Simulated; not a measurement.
# A defect in a wire: armchair graphene nanoribbon (N = 4, H edges), vacancy of one C

Wanted: the relaxed defect and the transmission past it, beside the channels of the perfect wire.

Program: an electronic-structure code. Level of theory: DFT PBE, plane waves, PAW; relaxation of a wire's period, in the first sound run; inputs show where later runs differ. Results are calculated unless marked as measured.

**1. The structure**

The cell holds 12 atoms: 8 C and 4 H. Its edges and angles: a = 12.543 Å, b = 7.000 Å, c = 4.260 Å, α = 90.0°, β = 90.0°, γ = 90.0°. Vacuum lies along a and b. The structure's axis is c.

As a file:

```cif
data_structure
_symmetry_space_group_name_H-M 'P 1'
_symmetry_Int_Tables_number 1
_cell_length_a 12.5430
_cell_length_b 7.0000
_cell_length_c 4.2600
_cell_angle_alpha 90.000
_cell_angle_beta 90.000
_cell_angle_gamma 90.000
_cell_volume 374.03
loop_
_atom_site_label
_atom_site_type_symbol
_atom_site_fract_x
_atom_site_fract_y
_atom_site_fract_z
_atom_site_occupancy
C1 C 0.35292 0.50000 0.00000 1
C2 C 0.54900 0.50000 0.00000 1
C3 C 0.35292 0.50000 0.33333 1
C4 C 0.54900 0.50000 0.33333 1
H5 H 0.72093 0.50000 0.37441 1
H6 H 0.27904 0.50000 0.45892 1
C7 C 0.45096 0.50000 0.50000 1
C8 C 0.64705 0.50000 0.50000 1
C9 C 0.45096 0.50000 0.83333 1
C10 C 0.64705 0.50000 0.83333 1
H11 H 0.27904 0.50000 0.87441 1
H12 H 0.72093 0.50000 0.95892 1
```

**2. The relaxed wire**

Band widths follow the bond lengths, so the wire is relaxed first. The atoms and the third cell vector are free; the box across stays fixed as vacuum. A Fermi-Dirac smearing is set since the result may be a metal. The pressure printed is a third of the stress's trace over the whole box, vacuum included; only the stress along the axis is relaxed.

The input, input.yaml:

```yaml
crystal:
  lattice:
    - [12.543, 0.0, 0.0]
    - [0.0, 7.0, 0.0]
    - [0.0, 0.0, 4.26]
  atoms:
    - { symbol: C, position: [0.352917738, 0.5, 0.0] }
    - { symbol: C, position: [0.549004172, 0.5, 0.0] }
    - { symbol: C, position: [0.352917738, 0.5, 0.333333333] }
    - { symbol: C, position: [0.549004172, 0.5, 0.333333333] }
    - { symbol: H, position: [0.720925025, 0.5, 0.374413146] }
    - { symbol: H, position: [0.279040102, 0.5, 0.458920188] }
    - { symbol: C, position: [0.450960955, 0.5, 0.5] }
    - { symbol: C, position: [0.647047389, 0.5, 0.5] }
    - { symbol: C, position: [0.450960955, 0.5, 0.833333333] }
    - { symbol: C, position: [0.647047389, 0.5, 0.833333333] }
    - { symbol: H, position: [0.279040102, 0.5, 0.874413146] }
    - { symbol: H, position: [0.720925025, 0.5, 0.958920188] }
kpoints:
  mp_grid: { grid: [1, 1, 19] }
scf:
  occupations: { method: fermi_dirac, width: 0.05 }
hamiltonian:
  xc: pbe
relax:
  cell: { fix: [a, b, alpha, beta, gamma] }
  max_steps: 60
```

Started as:

```bash
$ dft run input.yaml --threads 4 --pin off --max-ram 16384MiB --backend cpu --events-out ev --progress --plain --runs-dir out
```

Numbers of over 12 decimals in the logs are rounded to 6 here.

The log of the run:

```text
Engine: dft, aarch64-unknown-linux-gnu
Pseudopotentials: kind: paw
Pseudopotential: C, paw, valence charge 4, recommended cutoff 420 eV (normal), C.paw
Pseudopotential: H, paw, valence charge 1, recommended cutoff 420 eV (normal), H.paw
Functional definition: PBE
  parameter kappa = 0.804
  parameter beta = 0.066725
  exchange = pbe_x(kappa = kappa, mu = beta*pi^2/3)
  correlation = pbe_c(beta = beta)
Crystal: 12 atoms, lattice volume = 374.032 Å³
Basis set: ecut = 420 eV, 7325 PW (Γ), exchange–correlation on 180×96×60 points (8 copies of the dense FFT grid, shifted against one another)
Bands: 30, of which v1, the nominal top of the filled ones, is band 18 counted from 1 (17 counted from 0)
Symmetry: 8 space group operations
Space group: Pmma (ITA 51), of the structure as read, at distance tolerance 7.2e-5 Å
k-points: 10 of 19
Non-local potential: C, projectors of the file, l = 0: 2, l = 1: 2, l = 2: 1
Non-local potential: H, projectors of the file, l = 0: 2, l = 1: 1
PAW form: soft (Blöchl's): semilocal exchange-correlation on the pseudo side does not see the compensation charge
PAW one-centre angular grid: C, 110 points (default); XC on 64 Gauss nodes
PAW one-centre angular grid: H, 110 points (default); XC on 64 Gauss nodes
Initial density: superposition of atomic densities (neutral atoms: chi_scale 0, normalization atom), corrected by the library's trained network
Initial wavefunctions: pseudopotential atomic-orbital guess
Functional: x = pbe(κ = 0.804, μ = 0.219515), c = pbe(β = 0.066725)
SCF iter   1: F=—  HF=-2070.581422 eV  |F-HF|=—  |Δ(HF+E_count)|=         —  Δρ=2.40e-3  dr2=5.58e-2  ethr=1.77e-3  ⟨swp⟩=6.5  Hψ=1610  notcnv=0  defer=21
preconditioner: auto → Resta (q_TF=auto, 1.847 Å⁻¹)  ε∞=1.7  [insulator: Δε(μ)=2.362 eV  Ē_g=13.655 eV  σ=0.050 eV  W_gap=1.00  n_scr=44 (ndim 8)  ℏωp=11.5 eV  f_vac=0.666  D(μ)=0.00/eV (n_scr^D=0)  ε∞_Penn≈1.7  vacuum switching on, ρ_ref=1.4e-2 e/Å³]
SCF iter   2: F=—  HF=-2070.568323 eV  |F-HF|=—  |Δ(HF+E_count)|=   1.31e-2  Δρ=1.51e-3  dr2=8.40e-3  ethr=1.55e-4  ⟨swp⟩=2.4  Hψ=549  notcnv=0  defer=49
SCF iter   3: F=—  HF=-2070.567870 eV  |F-HF|=—  |Δ(HF+E_count)|=   4.53e-4  Δρ=6.53e-4  dr2=1.66e-3  ethr=2.33e-5  ⟨swp⟩=2.0  Hψ=457  notcnv=0  defer=49
SCF iter   4: F=—  HF=-2070.568459 eV  |F-HF|=—  |Δ(HF+E_count)|=   5.88e-4  Δρ=1.35e-4  dr2=6.39e-5  ethr=4.61e-6  ⟨swp⟩=2.6  Hψ=480  notcnv=0  defer=49
SCF iter   5: F=—  HF=-2070.568611 eV  |F-HF|=—  |Δ(HF+E_count)|=   1.53e-4  Δρ=3.44e-5  dr2=2.64e-6  ethr=1.77e-7  ⟨swp⟩=2.1  Hψ=490  notcnv=0  defer=49
SCF iter   6: F=-2070.568613 eV  HF=-2070.568613 eV  |F-HF|=7.54e-8  |Δ(HF+E_count)|=   1.27e-6  Δρ=4.59e-6  dr2=3.58e-8  ethr=2.78e-10  ⟨swp⟩=3.1  Hψ=1144  notcnv=0
SCF 1 converged in 6 iterations: F = -2070.568613 eV  dr2 = 3.58e-8
  greatest PAW one-centre occupation: 0.674 electrons in one spin orbital (limit 2), on the C atom at site 8 (counted from 0), in its partial waves of l = 0
relax step   1: F+E_penalty+E_count = -2070.56861274 eV  Δ(F+E_penalty+E_count) = +0.000e0 eV  max|allowed force component| = 2.629e0 eV/Å  Δτ_max = 0.0000 Å  P = +0.257 GPa  Ω = 374.032 Å³  fix = [a, b, alpha, beta, gamma]  reactions: a +0.246, b +0.092 GPa  (6 SCF iters, dr2 threshold 1.00e-7 eV, accepted)
Crystal: 12 atoms, lattice volume = 379.062 Å³
Basis set: ecut = 420 eV, 7441 PW (Γ), exchange–correlation on 180×96×60 points (8 copies of the dense FFT grid, shifted against one another)
Initial density: handed on by an earlier stage of this run
Initial wavefunctions: those handed on with the density
iter 1 solved again at ethr=2.60e-4 eV; its pass at ethr=3.10e-3 eV (dr2=9.36e-2 eV) is discarded
SCF iter   1: F=—  HF=-2070.808534 eV  |F-HF|=—  |Δ(HF+E_count)|=         —  Δρ=6.19e-3  dr2=9.82e-2  ethr=2.60e-4  ⟨swp⟩=3.9  Hψ=1394  notcnv=0
preconditioner: auto → Resta (q_TF=auto, 1.843 Å⁻¹)  ε∞=1.7  [insulator: Δε(μ)=2.503 eV  Ē_g=13.471 eV  σ=0.050 eV  W_gap=1.00  n_scr=44 (ndim 8)  ℏωp=11.4 eV  f_vac=0.675  D(μ)=0.00/eV (n_scr^D=0)  ε∞_Penn≈1.7  vacuum switching on, ρ_ref=1.3e-2 e/Å³]
SCF iter   2: F=—  HF=-2070.785927 eV  |F-HF|=—  |Δ(HF+E_count)|=   2.26e-2  Δρ=2.61e-3  dr2=1.21e-2  ethr=2.60e-4  ⟨swp⟩=2.6  Hψ=558  notcnv=0
SCF iter   3: F=—  HF=-2070.785382 eV  |F-HF|=—  |Δ(HF+E_count)|=   5.45e-4  Δρ=1.03e-3  dr2=2.02e-3  ethr=3.36e-5  ⟨swp⟩=2.1  Hψ=439  notcnv=0
SCF iter   4: F=—  HF=-2070.785493 eV  |F-HF|=—  |Δ(HF+E_count)|=   1.11e-4  Δρ=2.41e-4  dr2=1.07e-4  ethr=5.60e-6  ⟨swp⟩=2.1  Hψ=410  notcnv=0
SCF iter   5: F=—  HF=-2070.785635 eV  |F-HF|=—  |Δ(HF+E_count)|=   1.42e-4  Δρ=3.37e-5  dr2=3.77e-6  ethr=2.97e-7  ⟨swp⟩=2.2  Hψ=447  notcnv=0
SCF iter   6: F=-2070.785637 eV  HF=-2070.785637 eV  |F-HF|=1.21e-7  |Δ(HF+E_count)|=   1.67e-6  Δρ=7.81e-6  dr2=1.64e-7  ethr=3.33e-9  ⟨swp⟩=5.0  Hψ=975  notcnv=0
SCF 2 converged in 6 iterations: F = -2070.785637 eV  dr2 = 1.64e-7
  greatest PAW one-centre occupation: 0.675 electrons in one spin orbital (limit 2), on the C atom at site 9 (counted from 0), in its partial waves of l = 0
relax step   2: F+E_penalty+E_count = -2070.78563669 eV  Δ(F+E_penalty+E_count) = -2.170e-1 eV  max|allowed force component| = 8.073e-1 eV/Å  Δτ_max = 0.0565 Å  P = +0.050 GPa  Ω = 379.062 Å³  energy of the carried Pulay correction = -4.040e-3 eV  fix = [a, b, alpha, beta, gamma]  reactions: a +0.319, b +0.079 GPa  (6 SCF iters, dr2 threshold 1.20e-6 eV, accepted)
Crystal: 12 atoms, lattice volume = 379.464 Å³
iter 1 solved again at ethr=2.39e-5 eV; its pass at ethr=3.10e-3 eV (dr2=8.60e-3 eV) is discarded
SCF iter   1: F=—  HF=-2070.803843 eV  |F-HF|=—  |Δ(HF+E_count)|=         —  Δρ=1.88e-3  dr2=9.64e-3  ethr=2.39e-5  ⟨swp⟩=2.3  Hψ=1287  notcnv=0
preconditioner: auto → Resta (q_TF=auto, 1.843 Å⁻¹)  ε∞=1.7  [insulator: Δε(μ)=2.478 eV  Ē_g=13.480 eV  σ=0.050 eV  W_gap=1.00  n_scr=44 (ndim 8)  ℏωp=11.4 eV  f_vac=0.672  D(μ)=0.00/eV (n_scr^D=0)  ε∞_Penn≈1.7  vacuum switching on, ρ_ref=1.3e-2 e/Å³]
SCF iter   2: F=—  HF=-2070.801031 eV  |F-HF|=—  |Δ(HF+E_count)|=   2.81e-3  Δρ=7.61e-4  dr2=1.08e-3  ethr=2.39e-5  ⟨swp⟩=2.0  Hψ=435  notcnv=0
SCF iter   3: F=—  HF=-2070.800996 eV  |F-HF|=—  |Δ(HF+E_count)|=   3.43e-5  Δρ=2.51e-4  dr2=1.72e-4  ethr=2.99e-6  ⟨swp⟩=2.2  Hψ=464  notcnv=0
SCF iter   4: F=—  HF=-2070.800978 eV  |F-HF|=—  |Δ(HF+E_count)|=   1.77e-5  Δρ=7.02e-5  dr2=9.78e-6  ethr=4.77e-7  ⟨swp⟩=2.3  Hψ=468  notcnv=0
SCF iter   5: F=-2070.800981 eV  HF=-2070.800981 eV  |F-HF|=1.11e-7  |Δ(HF+E_count)|=   2.09e-6  Δρ=1.33e-5  dr2=4.22e-7  ethr=3.33e-9  ⟨swp⟩=5.0  Hψ=995  notcnv=0
SCF 3 converged in 5 iterations: F = -2070.800981 eV  dr2 = 4.22e-7
  greatest PAW one-centre occupation: 0.677 electrons in one spin orbital (limit 2), on the C atom at site 9 (counted from 0), in its partial waves of l = 0
relax step   3: F+E_penalty+E_count = -2070.80098068 eV  Δ(F+E_penalty+E_count) = -1.534e-2 eV  max|allowed force component| = 6.887e-2 eV/Å  Δτ_max = 0.0135 Å  P = +0.068 GPa  Ω = 379.464 Å³  energy of the carried Pulay correction = -4.361e-3 eV  fix = [a, b, alpha, beta, gamma]  reactions: a -0.044, b +0.077 GPa  (5 SCF iters, dr2 threshold 1.20e-6 eV, accepted)
[...]
relax step   4: F+E_penalty+E_count = -2070.80118759 eV  Δ(F+E_penalty+E_count) = -2.069e-4 eV  max|allowed force component| = 1.481e-2 eV/Å  Δτ_max = 0.0023 Å  P = +0.020 GPa  Ω = 379.644 Å³  energy of the carried Pulay correction = -4.505e-3 eV  fix = [a, b, alpha, beta, gamma]  reactions: a -0.017, b +0.077 GPa  (4 SCF iters, dr2 threshold 2.96e-7 eV, accepted)
[...]
relax step   5: F+E_penalty+E_count = -2070.80121072 eV  Δ(F+E_penalty+E_count) = -2.313e-5 eV  max|allowed force component| = 7.753e-3 eV/Å  Δτ_max = 0.0007 Å  P = +0.022 GPa  Ω = 379.645 Å³  energy of the carried Pulay correction = -4.505e-3 eV  fix = [a, b, alpha, beta, gamma]  reactions: a -0.007, b +0.077 GPa  (4 SCF iters, dr2 threshold 1.37e-8 eV, accepted)
Initial wavefunctions: pseudopotential atomic-orbital guess (no wavefunctions were taken with the density)
iter 1 solved again at ethr=3.72e-7 eV; its pass at ethr=3.10e-3 eV (dr2=1.34e-4 eV) is discarded
SCF iter   1: F=—  HF=-2070.804497 eV  |F-HF|=—  |Δ(HF+E_count)|=         —  Δρ=7.74e-5  dr2=1.67e-6  ethr=3.72e-7  ⟨swp⟩=3.8  Hψ=2566  notcnv=0
preconditioner: auto → Resta (q_TF=auto, 1.842 Å⁻¹)  ε∞=1.7  [insulator: Δε(μ)=2.460 eV  Ē_g=13.480 eV  σ=0.050 eV  W_gap=1.00  n_scr=44 (ndim 8)  ℏωp=11.4 eV  f_vac=0.672  D(μ)=0.00/eV (n_scr^D=0)  ε∞_Penn≈1.7  vacuum switching on, ρ_ref=1.3e-2 e/Å³]
SCF iter   2: F=—  HF=-2070.805454 eV  |F-HF|=—  |Δ(HF+E_count)|=   9.58e-4  Δρ=3.90e-5  dr2=3.87e-7  ethr=4.64e-9  ⟨swp⟩=2.0  Hψ=548  notcnv=0
SCF iter   3: F=—  HF=-2070.805873 eV  |F-HF|=—  |Δ(HF+E_count)|=   4.18e-4  Δρ=3.98e-6  dr2=1.59e-8  ethr=1.08e-9  ⟨swp⟩=2.0  Hψ=565  notcnv=0
SCF iter   4: F=—  HF=-2070.805882 eV  |F-HF|=—  |Δ(HF+E_count)|=   8.77e-6  Δρ=5.59e-7  dr2=8.82e-10  ethr=4.42e-11  ⟨swp⟩=2.2  Hψ=473  notcnv=0
SCF iter   5: F=—  HF=-2070.805882 eV  |F-HF|=—  |Δ(HF+E_count)|=   2.87e-9  Δρ=2.67e-7  dr2=4.50e-10  ethr=1.00e-12  ⟨swp⟩=5.6  Hψ=1040  notcnv=0
SCF iter   6: F=-2070.805882 eV  HF=-2070.805882 eV  |F-HF|=3.98e-9  |Δ(HF+E_count)|=   1.40e-9  Δρ=5.76e-8  dr2=1.18e-11  ethr=1.00e-12  ⟨swp⟩=3.2  Hψ=1126  notcnv=0
SCF 6 converged in 6 iterations: F = -2070.805882 eV  dr2 = 1.18e-11
relax step   6: F+E_penalty+E_count = -2070.80588154 eV  Δ(F+E_penalty+E_count) = -4.671e-3 eV  max|allowed force component| = 7.176e-3 eV/Å  Δτ_max = 0.0000 Å  P = +0.036 GPa  Ω = 379.645 Å³  fix = [a, b, alpha, beta, gamma]  reactions: a -0.003, b +0.096 GPa  stress off target by 1.49e-2 GPa on what of the cell is left free  SCF on the basis re-selected at this cell (its energy is not comparable with the rows above)  (6 SCF iters)
basis re-selected at this cell: Δ(F+E_penalty+E_count) = -4.671e-3 eV, ΔP = +0.014 GPa vs the last step (what re-selecting the basis moved, of the pressure what is left beyond the Pulay correction that the steps carried, after the strain that the cell walked since its last selection, with what the two solves' SCF thresholds leave and, on support functions, any second-order correction that the steps lacked; it is no m [...]
SCF converged after 6 iterations
Free energy (F): -2070.805882 eV
Harris-Foulkes:  -2070.805882 eV  (|F-HF|=3.98e-9)
Internal energy: -2070.805882 eV  (E = F + TS)
E sigma→0 (E₀):  -2070.805882 eV
Fermi energy:    -1.617628 eV
--- Per-component energies (eV) ---
  E_band       = -369.908385
  E_kinetic    = 778.857770
  E_local      = -5957.738333  (includes V_loc(G=0)·N_el)
  E_nonlocal   = 225.558440
  E_hartree    = 2580.079306
  E_xc         = -418.525071
  E_vxc        = -519.629210  (∫ρ·V_xc dr)
  E_paw        = -796.931120  (= ΣΔE_a)
  E_vpaw       = -57.110391  (= ΣTr[D̂ρ^β])
  E_aug_tail   = -0.005454  (compensation charges beyond the density's cutoff)
  E_ewald      = 1517.898581
  E_smearing   = -0.000000  (= −TS)
  E_closure    = -0.000000  (closes the sum)
  Σ components = -2070.805882   (vs F -2070.805882, Δ=0.00e0)
--- Forces (eV/Å), atoms counted from 1 ---
  atom   1  C     -0.00195226     0.00000000     0.00717557
  atom   2  C     -0.00100779     0.00000000    -0.00404943
  atom   3  C     -0.00195226     0.00000000    -0.00717557
  atom   4  C     -0.00100779     0.00000000     0.00404943
  atom   5  H     -0.00128379     0.00000000    -0.00197829
  atom   6  H      0.00128379     0.00000000     0.00197829
  atom   7  C      0.00100779     0.00000000    -0.00404943
  atom   8  C      0.00195226     0.00000000     0.00717557
  atom   9  C      0.00100779    -0.00000000     0.00404943
  atom  10  C      0.00195226     0.00000000    -0.00717557
  atom  11  H      0.00128379     0.00000000    -0.00197829
  atom  12  H     -0.00128379     0.00000000     0.00197829
  max |Σ_I F_I| component: 1.95e-18 eV/Å
--- Stress (GPa, compression-positive) ---
       -0.003174       0.000000       0.000000
        0.000000       0.095843       0.000000
        0.000000       0.000000       0.014858
  P = ⅓ Tr σ = 0.0358 GPa (0.358 kbar)
--- Relaxed structure (5 steps of the walk, 5 accepted, 1 SCFs on fresh bases) ---
  F+E_penalty+E_count = -2070.80588154 eV   max|allowed force component| = 7.176e-3 eV/Å   (the final SCF, on the basis selected at the relaxed cell)
  cell:  # Å, volume = 379.6446 Å³
    - [12.543, 0.0, 0.0]
    - [0.0, 7.0, 0.0]
    - [0.0, 0.0, 4.323921]
  atoms:
    - { symbol: C, position: [0.354758, 0.5, 0.00825747] }
    - { symbol: C, position: [0.548979, 0.5, -0.000674904] }
    - { symbol: C, position: [0.354758, 0.5, 0.325076] }
    - { symbol: C, position: [0.548979, 0.5, 0.334008] }
    - { symbol: H, position: [0.721727, 0.5, 0.389701] }
    - { symbol: H, position: [0.278238, 0.5, 0.443633] }
    - { symbol: C, position: [0.450986, 0.5, 0.499325] }
    - { symbol: C, position: [0.645207, 0.5, 0.508257] }
    - { symbol: C, position: [0.450986, 0.5, 0.834008] }
    - { symbol: C, position: [0.645207, 0.5, 0.825076] }
    - { symbol: H, position: [0.278238, 0.5, 0.889701] }
    - { symbol: H, position: [0.721727, 0.5, 0.943633] }
```

Wall time 8.4 s (4 threads of Arm Neoverse V2, shared host); peak memory 0.67 GiB; 29 s of CPU time.

Relaxation path:

```
step  energy less that of the first step (eV)  largest force component (eV/Å)  pressure (GPa)  volume (Å³)
   1                                   0.0000                          2.6294            0.26       374.03
   2                                  -0.2170                          0.8073            0.05       379.06
   3                                  -0.2324                          0.0689            0.07       379.46
   4                                  -0.2326                          0.0148            0.02       379.64
   5                                  -0.2326                          0.0078            0.02       379.64
  6*                                  -0.2373                          0.0072            0.04       379.64
```

Relaxation steps marked * repeat the geometry before them on a plane-wave basis chosen anew for their cell, so energy and pressure can jump there.

The run keeps the 8 symmetry operations that it works with, so distortions that break them were not tested.

```
cell as run  before  after  change
      c (Å)   4.260  4.324  +1.5 %
```

The atoms that moved most (Å, along periodic axes as changes of fractional coordinates times the final cell, across vacuum about the mean position):

```
atom      dx     dy      dz  length
 H12   0.010  0.000  -0.066   0.067
  H6  -0.010  0.000  -0.066   0.067
  H5   0.010  0.000   0.066   0.067
 H11  -0.010  0.000   0.066   0.067
  C1   0.023  0.000   0.036   0.043
  C8  -0.023  0.000   0.036   0.043
  C3   0.023  0.000  -0.036   0.043
 C10  -0.023  0.000  -0.036   0.043
```

This step gave:

| Property | Result |
| --- | --- |
| cell length along the wire | 4.324 Å |

The cell's length comes to 4.324 Å with spin left out.

(Continued in part 2 of 5.)

[Logs are printed without paths, hosts, clocks, repeated set-up lines and the standing remarks that a program may print on its own settings, such as how far it seeks lower states.]

[Hosts, paths, dates, database ids (printed as entryN), source tags and the programs' standing remarks are cut or masked in the printed files.]
